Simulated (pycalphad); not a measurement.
Source of the numbers: pycalphad with the COST 507 light-alloy database (1999); pressure 1 atm. These are 1990s assessments: newer ones move some temperatures and phases. Diffusion is slow at the low end, where real alloys seldom reach equilibrium.

# Mg-0.4729Al-4.852Li (wt.%): equilibrium cooling sequence

```tsv
T (K)	phases above	phases below
886.3	liquid	hcp + liquid
862.1	hcp + liquid	hcp
523.9	hcp	ALLI + hcp
```

Changes were sought between steps of 20 K, so a narrower field can be missed.

Database names, with the compositions (at.%) that they take in these runs: ALLI: Li 50 Al 44 Mg 6.
